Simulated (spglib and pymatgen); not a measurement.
```yaml
crystal:
  lattice:
    - [0.00000, 4.27790, 4.27790]
    - [4.27790, 0.00000, 4.27790]
    - [4.27790, 4.27790, 0.00000]
  atoms:
    - { symbol: Mg, position: [0.75000, 0.75000, 0.75000] }
    - { symbol: Mg, position: [0.50000, 0.50000, 0.50000] }
    - { symbol: Rh, position: [0.12500, 0.12500, 0.62500] }
    - { symbol: Rh, position: [0.12500, 0.62500, 0.12500] }
    - { symbol: Rh, position: [0.12500, 0.12500, 0.12500] }
    - { symbol: Rh, position: [0.62500, 0.12500, 0.12500] }
    - { symbol: O, position: [0.88504, 0.34488, 0.88504] }
    - { symbol: O, position: [0.36496, 0.36496, 0.36496] }
    - { symbol: O, position: [0.34488, 0.88504, 0.88504] }
    - { symbol: O, position: [0.36496, 0.36496, 0.90512] }
    - { symbol: O, position: [0.88504, 0.88504, 0.34488] }
    - { symbol: O, position: [0.90512, 0.36496, 0.36496] }
    - { symbol: O, position: [0.88504, 0.88504, 0.88504] }
    - { symbol: O, position: [0.36496, 0.90512, 0.36496] }
```

### Question
Give the reciprocal lattice vectors (with 2π) and the volume of the Brillouin zone.

### Answer
rows in 1/Å:
```
-0.7344   0.7344   0.7344
 0.7344  -0.7344   0.7344
 0.7344   0.7344  -0.7344
```

Zone volume 1.584 Å⁻³.

### Question
How many irreducible k-points remain of a Γ-centred 9×9×9 mesh, with time reversal?

### Answer
35 of 729.

### Question
Give a standard band path and its points in this reciprocal basis.

### Answer
This is not unique; one that fits is the path of Hinuma et al. (seekpath, lattice type cF2): Γ–X, X–U, K–Γ, Γ–L, L–W, W–X.

```csv
point,k1,k2,k3
Γ,0.0000,0.0000,0.0000
X,0.5000,0.0000,0.5000
U,0.6250,0.2500,0.6250
K,0.3750,0.3750,0.7500
L,0.5000,0.5000,0.5000
W,0.5000,0.2500,0.7500
```

Coordinates from mp-3319 of the Materials Project (computed, not measured). Analysis: spglib and pymatgen, 0.01 Å.
